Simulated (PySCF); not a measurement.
Gas-phase reaction: 3 InH2Cl + 3 Br2 = 2 InBr3 + InCl3 + 3 H2

Energies from PySCF (xtb for GFN2), thermal terms from the rigid-rotor harmonic-oscillator model, ideal gas at 1 bar. † marks an energy on the PBE0/def2-TZVP geometry and frequencies; other levels use their own. MP2 and CCSD(T) freeze the core. All species are closed-shell singlets. B3LYP is the form with VWN-RPA correlation. In: scalar-relativistic def2 core potential, no spin-orbit coupling. Br: all electrons, no relativistic terms. InH2Cl: computed as isolated molecules; such fragments, hydroxides, amides, oligomers or adducts are transient or little studied in the gas. MP2 isn't extrapolated to the basis-set limit; its ΔH°(298 K) is -1083.4 kJ in def2-SVP and -1041.3 kJ in def2-TZVPP. CCSD(T) isn't extrapolated to the basis-set limit; its ΔH°(298 K) is -1010.8 kJ in def2-SVP and -974.0 kJ in def2-TZVPP. The harmonic model lacks anharmonicity and excited electronic states, which grow with temperature; levels with a mode under 35 cm⁻¹ are left out. Soft modes under 120 cm⁻¹ make the harmonic entropy rough for InBr3, InCl3.

ΔH° and ΔS° at 298 K: B3LYP/def2-TZVP† -909 kJ, -82 J/K; CCSD(T)/def2-SVP† -1011 kJ, -82 J/K; GFN2-xTB -782 kJ, -64 J/K; HF/def2-TZVP† -1012 kJ, -82 J/K; M06-2X/def2-TZVP† -1034 kJ, -82 J/K; MP2/def2-SVP† -1083 kJ, -82 J/K.

Question: With the heat capacities included, give log10 K (1 bar) at 1000, 1200, 1400, 1600, 1800 K from B3LYP/def2-TZVP†, CCSD(T)/def2-SVP†, GFN2-xTB, HF/def2-TZVP†, M06-2X/def2-TZVP†, MP2/def2-SVP†.

Answer: 
```tsv
T (K)	B3LYP/def2-TZVP†	CCSD(T)/def2-SVP†	GFN2-xTB	HF/def2-TZVP†	M06-2X/def2-TZVP†	MP2/def2-SVP†
1000	44.1	49.4	38.2	49.4	50.6	53.2
1200	36.3	40.7	31.4	40.8	41.7	43.9
1400	30.7	34.5	26.6	34.6	35.4	37.2
1600	26.5	29.9	23.0	29.9	30.6	32.2
1800	23.3	26.2	20.2	26.3	26.9	28.3
```
